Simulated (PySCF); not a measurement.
Gas-phase reaction: SnBr2 + 5 Cl ⇌ SnCl3 + 2 BrCl

Method: PySCF energies (xtb for GFN2) plus ideal-gas RRHO corrections (1 bar). † marks an energy on the PBE0/def2-TZVP geometry and frequencies; other levels use their own. Open shells (unrestricted): Cl (multiplicity 2, electronic degeneracy 6), SnCl3 (multiplicity 2); the rest are closed-shell singlets. GFN2 has no spin-polarisation term. Spin-orbit splitting is ignored; it lowers the true energy and changes the entropy of Cl. Sn: scalar-relativistic def2 core potential, no spin-orbit coupling. Br: all electrons, no relativistic terms. SnCl3: computed as isolated molecules; such fragments, hydroxides, amides, oligomers or adducts are transient or little studied in the gas. The harmonic model lacks anharmonicity and excited electronic states, which grow with temperature; levels with a mode under 35 cm⁻¹ are left out. Soft modes under 120 cm⁻¹ make the harmonic entropy rough for SnBr2, SnCl3.

```json
[
 {"level": "GFN2-xTB", "ΔE electronic, kJ": "-773", "ΔH°(298 K), kJ": "-773", "ΔS°(298 K), J/K": "-326", "ΔG°(2500 K), kJ": "60"},
 {"level": "HF/def2-TZVP†", "ΔE electronic, kJ": "-341", "ΔH°(298 K), kJ": "-339", "ΔS°(298 K), J/K": "-340", "ΔG°(2500 K), kJ": "532"},
 {"level": "PBE/def2-SVP", "ΔE electronic, kJ": "-765", "ΔH°(298 K), kJ": "-764", "ΔS°(298 K), J/K": "-334", "ΔG°(2500 K), kJ": "94"},
 {"level": "PBE0/def2-SVP†", "ΔE electronic, kJ": "-693", "ΔH°(298 K), kJ": "-691", "ΔS°(298 K), J/K": "-340", "ΔG°(2500 K), kJ": "181"},
 {"level": "ωB97M-V/def2-TZVP†", "ΔE electronic, kJ": "-749", "ΔH°(298 K), kJ": "-747", "ΔS°(298 K), J/K": "-340", "ΔG°(2500 K), kJ": "125"}
]
```
ΔH° is lowest at GFN2-xTB and highest at HF/def2-TZVP†. No reference value is set beside these.
